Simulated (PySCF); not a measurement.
Gas-phase reaction: 2 InI3 + Cl2 = 2 InCl + 3 I2

Method: PySCF energies plus ideal-gas RRHO corrections (1 bar). † marks an energy on the PBE0/def2-TZVP geometry and frequencies. MP2 and CCSD(T) freeze the core. All species are closed-shell singlets. I, In: scalar-relativistic def2 core potential, no spin-orbit coupling. MP2 isn't extrapolated to the basis-set limit; its ΔH°(298 K) is 372.5 kJ in def2-SVP and 318.6 kJ in def2-TZVPP. CCSD(T) isn't extrapolated to the basis-set limit; its ΔH°(298 K) is 321.6 kJ in def2-SVP and 289.2 kJ in def2-TZVPP. The harmonic model lacks anharmonicity and excited electronic states, which grow with temperature; levels with a mode under 35 cm⁻¹ are left out. Soft modes under 120 cm⁻¹ make the harmonic entropy rough for InI3.

```tsv
level	ΔE electronic, kJ	ΔH°(298 K), kJ	ΔS°(298 K), J/K	ΔG°(1800 K), kJ
BLYP/def2-TZVP†	148	142	256	-292
CCSD(T)/def2-TZVPP†	295	289	256	-145
HF/def2-TZVP†	287	281	256	-154
MP2/def2-TZVPP†	325	319	256	-116
PBE/def2-TZVP†	225	219	256	-215
PBE0/def2-SVP†	278	272	256	-162
r2SCAN/def2-TZVP†	286	280	256	-154
ωB97X-V/def2-TZVP†	293	287	256	-147
```
ΔH° is lowest at BLYP/def2-TZVP† and highest at MP2/def2-TZVPP†. No reference value is set beside these.
